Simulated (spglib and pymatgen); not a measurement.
Simulated powder pattern, Cu Kα, λ = 1.54184 Å (kinematic, ideal powder, no thermal factors, no anomalous dispersion; the 14 strongest lines at most, above 1 %, up to 2θ = 90°):

```
2θ (°)  I/Imax (%)
------  ----------
27.99          100
32.26          7.9
32.51           21
39.89          8.2
46.45           33
46.64           20
54.94          9.7
55.27           30
57.84          6.9
60.26          4.7
68.09          5.9
74.87          7.8
75.15          6.1
86.44           10
```

Q: Pick the candidate that matches the pattern.
A. Gd2SiO5, P2₁/c (No. 14), a = 9.1392 Å, b = 7.0465 Å, c = 6.7448 Å, α = γ = 90.00°, β = 107.45°
B. Gd2TeO6, P2₁2₁2₁ (No. 19), a = 5.3314 Å, b = 9.1755 Å, c = 10.0422 Å, α = β = γ = 90.00°
C. GdOF, P4/nmm, origin choice 1 (No. 129), a = b = 3.8949 Å, c = 5.5503 Å, α = β = γ = 90.00°
D. GdMn2O5, Pbam (No. 55), a = 7.3303 Å, b = 8.5454 Å, c = 5.6978 Å, α = β = γ = 90.00°

A: C, GdOF, P4/nmm, origin choice 1 (No. 129), a = b = 3.8949 Å, c = 5.5503 Å, α = β = γ = 90.00°

Other candidates: GdMn2O5, DFT-relaxed, Materials Project mp-703682; Gd2SiO5, DFT-relaxed, Materials Project mp-542831; Gd2TeO6, DFT-relaxed, Materials Project mp-17583.

Structure: Materials Project mp-754349, relaxed with DFT. (spglib and pymatgen; tolerance 0.01 Å.)
